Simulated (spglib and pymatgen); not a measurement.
Cs₂ZnFe(CN)₆ in Fm-3m

```cif
data_C24Cs8Fe4N24Zn4
_chemical_formula_sum 'Cs8 Zn4 Fe4 C24 N24'
_space_group_name_H-M_alt 'Fm-3m'
_space_group_IT_number 225
_space_group_name_Hall '-F 4 2 3'
_cell_length_a 10.45227
_cell_length_b 10.45227
_cell_length_c 10.45227
_cell_angle_alpha 90.000
_cell_angle_beta 90.000
_cell_angle_gamma 90.000
loop_
_atom_site_label
_atom_site_type_symbol
_atom_site_symmetry_multiplicity
_atom_site_Wyckoff_symbol
_atom_site_fract_x
_atom_site_fract_y
_atom_site_fract_z
_atom_site_occupancy
Cs1 Cs 8 c 0.25000 0.25000 0.25000 1
Zn1 Zn 4 b 0.50000 0.50000 0.50000 1
Fe1 Fe 4 a 0.00000 0.00000 0.00000 1
C1 C 24 e 0.00000 0.00000 0.18022 1
N1 N 24 e 0.00000 0.00000 0.29317 1
```

Question: What layers does a cut along (111) meet, and what is the surface unit cell?

Answer: Surface mesh 7.391 Å × 7.391 Å, angle 120.0°, area 47.31 Å². The stacking repeats (up to a lateral shift) every 6.035 Å. Layers (atoms within 0.1 Å grouped), per mesh:

```json
[
 {"layer": "1", "height (Å)": "0.00", "atoms": "N3", "gap to next (Å)": "0.26"},
 {"layer": "2", "height (Å)": "0.26", "atoms": "Cs", "gap to next (Å)": "0.42"},
 {"layer": "3", "height (Å)": "0.68", "atoms": "C3", "gap to next (Å)": "1.09"},
 {"layer": "4", "height (Å)": "1.77", "atoms": "Fe", "gap to next (Å)": "1.09"},
 {"layer": "5", "height (Å)": "2.86", "atoms": "C3", "gap to next (Å)": "0.42"},
 {"layer": "6", "height (Å)": "3.28", "atoms": "Cs", "gap to next (Å)": "0.26"},
 {"layer": "7", "height (Å)": "3.54", "atoms": "N3", "gap to next (Å)": "1.25"},
 {"layer": "8", "height (Å)": "4.79", "atoms": "Zn", "gap to next (Å)": "1.25"}
]
```

Coordinates from mp-570545 of the Materials Project (computed, not measured). Worked out with spglib and pymatgen to 0.01 Å.
